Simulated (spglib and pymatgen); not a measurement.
Space group Pnma (No. 62); a = 23.6842 Å, b = 4.8510 Å, c = 8.3159 Å, α = β = γ = 90.00°

```tsv
atom	site	symmetry	x	y	z
Sr	4c	.m.	0.0024	0.2500	0.7124
Sr	4c	.m.	0.1660	0.2500	0.7927
Sr	4c	.m.	0.1665	0.7500	0.2062
Sn	4c	.m.	0.0657	0.2500	0.0879
Sn	4c	.m.	0.3979	0.2500	0.0833
Sn	4c	.m.	0.2692	0.2500	0.0822
Au	4c	.m.	0.0932	0.2500	0.4138
Au	4c	.m.	0.2400	0.2500	0.4135
Au	4c	.m.	0.4333	0.2500	0.4154
```

**Question.** Decompose the zone-centre vibrations into irreducible representations and say which are IR or Raman active.

**Answer.** Point group mmm, 36 atoms in the primitive cell, 108 modes. Γ = 18Ag + 9B1g + 18B2g + 9B3g + 9Au + 18B1u + 9B2u + 18B3u. Acoustic: B1u + B2u + B3u. IR active: 17B1u + 8B2u + 17B3u. Raman active: 18Ag + 9B1g + 18B2g + 9B3g. Silent: 9Au. (Labels as in phonopy's character tables, standard setting.)

**Question.** Can this crystal be polar, piezoelectric or chiral, and how many independent tensor components has it?

**Answer.** 
- Point group = mmm
- Centre of inversion = yes
- Chiral (Sohncke) group = no
- Spontaneous polarisation = forbidden
- Dielectric tensor = 3 independent; non-zero ε11, ε22, ε33
- Piezoelectric tensor = all zero
- Elastic tensor = 9 independent; non-zero C11, C12, C13, C22, C23, C33, C44, C55, C66

(Cartesian frame: a along x, b in the xy plane; Voigt indices.)

Coordinates from mp-31281 of the Materials Project (computed, not measured). Analysis: spglib and pymatgen, 0.01 Å.
